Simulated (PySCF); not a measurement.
Gas-phase reaction: 4 Si2H6 + N2H2 ⇌ 2 trisilylamine + 2 SiH4

Method: PySCF energies plus ideal-gas RRHO corrections (1 bar). † marks an energy on the PBE0/def2-TZVP geometry and frequencies; other levels use their own. CCSD(T) freezes the core. 6-31G* has spherical d functions here. All species are closed-shell singlets. B3LYP is the form with VWN-RPA correlation. CCSD(T) isn't extrapolated to the basis-set limit.

| level | ΔH°(298 K), kJ |
|---|---|
| B3LYP/6-31G* | -485 |
| CCSD(T)/def2-SVP† | ? |
| HF/6-31G* | -563 |
| M06-2X/def2-TZVP† | -644 |
| PBE/def2-SVP | -442 |
| PBE0/def2-SVP† | ? |
| PBE0/def2-TZVP | ? |
| ωB97M-V/def2-TZVP† | ? |

Question: Some entries are withheld; supply them.

Answer: 
- CCSD(T)/def2-SVP†, ΔH°(298 K), kJ: -531
- PBE0/def2-SVP†, ΔH°(298 K), kJ: -486
- PBE0/def2-TZVP, ΔH°(298 K), kJ: -528
- ωB97M-V/def2-TZVP†, ΔH°(298 K), kJ: -609
